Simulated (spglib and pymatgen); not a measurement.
```cif
data_Bi3In3Se9
_chemical_formula_sum 'In3 Bi3 Se9'
_space_group_name_H-M_alt 'R3m :H'
_space_group_IT_number 160
_space_group_name_Hall 'R 3 -2"'
_cell_length_a 4.12057
_cell_length_b 4.12057
_cell_length_c 29.93159
_cell_angle_alpha 90.000
_cell_angle_beta 90.000
_cell_angle_gamma 120.000
loop_
_atom_site_label
_atom_site_type_symbol
_atom_site_symmetry_multiplicity
_atom_site_Wyckoff_symbol
_atom_site_fract_x
_atom_site_fract_y
_atom_site_fract_z
_atom_site_occupancy
In1 In 3 a 0.00000 0.00000 0.60166 1
Bi1 Bi 3 a 0.00000 0.00000 0.39571 1
Se1 Se 3 a 0.00000 0.00000 0.22478 1
Se2 Se 3 a 0.00000 0.00000 0.78216 1
Se3 Se 3 a 0.00000 0.00000 0.99570 1
```

### Question
Do the factor-group analysis of the Γ-point phonons.

### Answer
Point group 3m, 5 atoms in the primitive cell, 15 modes. Γ = 5A1 + 5E. Acoustic: A1 + E. IR active: 4A1 + 4E. Raman active: 4A1 + 4E. Silent: none. (Labels as in phonopy's character tables, standard setting.)

Coordinates from mp-1223842 of the Materials Project (computed, not measured). (spglib and pymatgen; tolerance 0.01 Å.)
